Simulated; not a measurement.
# Vibrations of species on Al(111), part 2 of 2

Aim: bond lengths and vibrational modes of species bound on Al(111).

DFT PBE, scalar-relativistic, plane waves, PAW; PAW set soft_1.

So far. Step 5 (Letting the atoms settle: N at the fcc hollow site, 0.5 …): The largest force component left on a free atom is 1.6 meV/Å. Step 6 (Force constants among chosen sites: N at the fcc hollow …): The highest mode of the block lies at 818.8 cm⁻¹; the acoustic sum rule moved it by 0.0 cm⁻¹.

### 7. Letting the atoms settle: N at the fcc hollow site, 0.25 monolayer (continued)

Step by step:

| step | energy less that of the first step (eV) | largest force component (eV/Å) |
| --- | --- | --- |
| 1 | 0.0000 | 4.2589 |
| 2 | -0.8734 | 2.9571 |
| 3 | -1.3310 | 0.6173 |
| 4 | -1.4535 | 0.1618 |
| 5 | -1.4562 | 0.0276 |
| 6 | -1.4566 | 0.0059 |
| 7 | -1.4566 | 0.0005 |

Forces are held to the 6 operations that the run works with; a distortion that breaks them can't arise in this run.

The atoms that moved most (Å):

| atom | dx | dy | dz | length |
| --- | --- | --- | --- | --- |
| N17 | 0.000 | 0.000 | -0.580 | 0.580 |
| Al16 | 0.000 | 0.000 | -0.252 | 0.252 |
| Al13 | -0.051 | -0.029 | 0.073 | 0.094 |
| Al14 | 0.051 | -0.029 | 0.073 | 0.094 |
| Al15 | 0.000 | 0.059 | 0.073 | 0.094 |
| Al12 | 0.000 | 0.029 | -0.071 | 0.076 |
| Al9 | 0.025 | -0.014 | -0.071 | 0.076 |
| Al10 | -0.025 | -0.014 | -0.071 | 0.076 |

Final coordinates:

```
Al N
1.0
     5.71463    0.00000    0.00000
     2.85731    4.94901    0.00000
     0.00000    0.00000   40.48844
Al N
16 1
Direct
  0.00000 0.00000 0.18528
  0.50000 0.00000 0.18528
  0.00000 0.50000 0.18528
  0.50000 0.50000 0.18528
  0.16667 0.16667 0.24290
  0.66667 0.16667 0.24290
  0.16667 0.66667 0.24290
  0.66667 0.66667 0.24290
  0.83910 0.33045 0.29878
  0.33045 0.33045 0.29878
  0.83333 0.83333 0.29965
  0.33045 0.83910 0.29878
  0.99404 0.99404 0.35995
  0.51192 0.99404 0.35995
  0.99404 0.51192 0.35995
  0.50000 0.50000 0.35193
  0.16667 0.16667 0.37704
```

The largest force component left on a free atom is 0.46 meV/Å.

### 8. Force constants among chosen sites: N at the fcc hollow site, 0.25 monolayer

Only 4 sites are displaced (3 Al and 1 N), with their periodic images, and all others stay at rest. This gives the modes that are localised on these sites for less work than the whole matrix.

Input file input.yaml:

```yaml
crystal:
  lattice:
    - [5.7146297219, 0.0, 0.0]
    - [2.857314861, 4.9490145124, 0.0]
    - [0.0, 0.0, 40.4884377605]
  atoms:
    - { symbol: Al, position: [0.0, 0.0, 0.1852772906] }
    - { symbol: Al, position: [0.5, 0.0, 0.1852772906] }
    - { symbol: Al, position: [0.0, 0.5, 0.1852772906] }
    - { symbol: Al, position: [0.5, 0.5, 0.1852772906] }
    - { symbol: Al, position: [0.1666666667, 0.1666666667, 0.2428983936] }
    - { symbol: Al, position: [0.6666666667, 0.1666666667, 0.2428983936] }
    - { symbol: Al, position: [0.1666666667, 0.6666666667, 0.2428983936] }
    - { symbol: Al, position: [0.6666666667, 0.6666666667, 0.2428983936] }
    - { symbol: Al, position: [0.83909508, 0.33045246, 0.2987766479] }
    - { symbol: Al, position: [0.33045246, 0.33045246, 0.2987766479] }
    - { symbol: Al, position: [0.8333333333, 0.8333333333, 0.2996461952] }
    - { symbol: Al, position: [0.33045246, 0.83909508, 0.2987766479] }
    - { symbol: Al, position: [-0.0059605967, -0.0059605967, 0.3599470102] }
    - { symbol: Al, position: [0.5119211935, -0.0059605967, 0.3599470102] }
    - { symbol: Al, position: [-0.0059605967, 0.5119211935, 0.3599470102] }
    - { symbol: Al, position: [0.5, 0.5, 0.3519282882] }
    - { symbol: "N", position: [0.1666666667, 0.1666666667, 0.3770446754] }
  periodic: [true, true, false]
kpoints:
  mp_grid: { grid: [6, 6, 1] }
hamiltonian:
  xc: pbe
  pseudopotentials: { kind: paw, paw: { folder: soft_1 } }
scf:
  occupations: { method: methfessel_paxton, width: 0.15 }
output:
  eigenvalues: true
phonons:
  method: fd
  supercell: [1, 1, 1]
  displaced_sites: [12, 13, 14, 16]
  rigid_motions: translations
```

Run with:

```bash
> dft run input.yaml --threads 8 --pin off --max-ram 20480MiB --backend cpu --events-out ev --progress --plain --runs-dir out
```

Elapsed: 99 s, on 8 threads of Arm Neoverse N1, shared host; peak memory 2.7 GiB.

The other atoms of the cell are at rest; shares are of the kinetic energy, a minus sign marks an imaginary mode, and where like sites share a mode the one named is one choice of several. Modes of the displaced sites:

| mode | frequency (cm⁻¹) | share of Al (%) | share of N (%) | site with the largest share | its share (%) |
| --- | --- | --- | --- | --- | --- |
| 1 | 115.4 | 84 | 16 | Al13 | 34 |
| 2 | 115.4 | 84 | 16 | Al15 | 39 |
| 3 | 122.2 | 100 | 0 | Al14 | 33 |
| 4 | 130.7 | 91 | 9 | Al13 | 30 |
| 5 | 146.0 | 96 | 4 | Al14 | 47 |
| 6 | 146.0 | 96 | 4 | Al15 | 63 |
| 7 | 239.2 | 91 | 9 | Al13 | 39 |
| 8 | 239.2 | 91 | 9 | Al15 | 48 |
| 9 | 247.9 | 48 | 52 | N17 | 52 |
| 10 | 580.3 | 62 | 38 | N17 | 38 |
| 11 | 693.0 | 28 | 72 | N17 | 72 |
| 12 | 693.0 | 28 | 72 | N17 | 72 |

The same force constants with another mass on the added atoms, against the natural mean mass; listed are the real modes with at least half of their motion on these atoms, followed through small steps of mass, less those that pass through avoided crossings, where the squared overlap of new and old mass-weighted patterns is under 0.8. Modes after a change of mass:

| substitution | mode | frequency (cm⁻¹) | after (cm⁻¹) | ratio |
| --- | --- | --- | --- | --- |
| 15N | 9 | 247.9 | 243.4 | 1.018 |
| 15N | 11 | 693.0 | 676.3 | 1.025 |
| 15N | 12 | 693.0 | 676.3 | 1.025 |

The highest mode of the block lies at 693.0 cm⁻¹; the acoustic sum rule moved it by 0.0 cm⁻¹.

### 9. All members side by side

The members are set side by side.

The anchoring bond is the shortest distance from the first added atom to the slab, and like atoms elsewhere in the cell can differ; degenerate modes stand as often as they occur. The species side by side:

| species | coverage (monolayer) | anchoring bond | its length (Å) | highest level (cm⁻¹) | second (cm⁻¹) | third (cm⁻¹) |
| --- | --- | --- | --- | --- | --- | --- |
| N at the fcc hollow site | 1 | N-Al | 1.671 | 1172 | 1172 | 281.1 |
| N at the fcc hollow site | 0.5 | N-Al | 1.788 | 818.8 | 801.9 | 587.6 |
| N at the fcc hollow site | 0.25 | N-Al | 1.844 | 693 | 693 | 580.3 |

### 10. Results

| Property | Result |
| --- | --- |
| highest mode of the block of 2 sites, N at the fcc hollow site, 1 monolayer | 1172.3 cm⁻¹ |
| highest mode of the block of 3 sites, N at the fcc hollow site, 0.5 monolayer | 818.8 cm⁻¹ |
| highest mode of the block of 4 sites, N at the fcc hollow site, 0.25 monolayer | 693.0 cm⁻¹ |

In words: With N at the fcc hollow site, 1 monolayer the highest mode of the block lies at 1172 cm⁻¹, 66 % on N and 34 % on Al. With N at the fcc hollow site, 0.5 monolayer the highest mode of the block lies at 819 cm⁻¹, 65 % on N and 35 % on Al. With N at the fcc hollow site, 0.25 monolayer the highest mode of the block lies at 693 cm⁻¹, 72 % on N and 28 % on Al. With all atoms beyond the displaced ones at rest, modes that spread into the slab are only rough; stretches of light atoms, well above the modes of the substrate atoms, are the least affected. Periodic images of the cell move in phase at the zone centre, so coupling to the images is part of these frequencies. These are harmonic frequencies at zero temperature: anharmonic shifts, linewidths and thermal expansion are left out. The runs are without spin polarisation, although the cell has an odd electron count.

[Logs are printed without paths, hosts, clocks, repeated set-up lines and the standing remarks that a program may print on its own settings, such as how far it seeks lower states.]

[Hosts, paths, dates, database ids (printed as entryN), source tags and the programs' standing remarks are cut or masked in the printed files.]
